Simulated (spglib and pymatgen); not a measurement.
LaPm3: a form to analyse

```yaml
crystal:
  lattice:
    - [-2.61544, 2.61544, 5.17657]
    - [2.61544, -2.61544, 5.17657]
    - [2.61544, 2.61544, -5.17657]
  atoms:
    - { symbol: La, position: [0.00000, 0.00000, 0.00000] }
    - { symbol: Pm, position: [0.75000, 0.25000, 0.50000] }
    - { symbol: Pm, position: [0.25000, 0.75000, 0.50000] }
    - { symbol: Pm, position: [0.50000, 0.50000, 0.00000] }
```

Task: Compute the reciprocal basis b1, b2, b3 (a_i·b_j = 2π δ_ij).

Result: rows in 1/Å:
```
0.0000  1.2012  0.6069
1.2012  0.0000  0.6069
1.2012  1.2012  0.0000
```

Zone volume 1.751 Å⁻³.

Task: Reduce the Γ-centred 6×6×6 Monkhorst–Pack mesh by symmetry and time reversal: how many points are left?

Result: 30 of 216.

The structure is the DFT-relaxed one (GGA, GGA+U or r2SCAN) of Materials Project entry mp-1185133. Worked out with spglib and pymatgen to 0.01 Å.
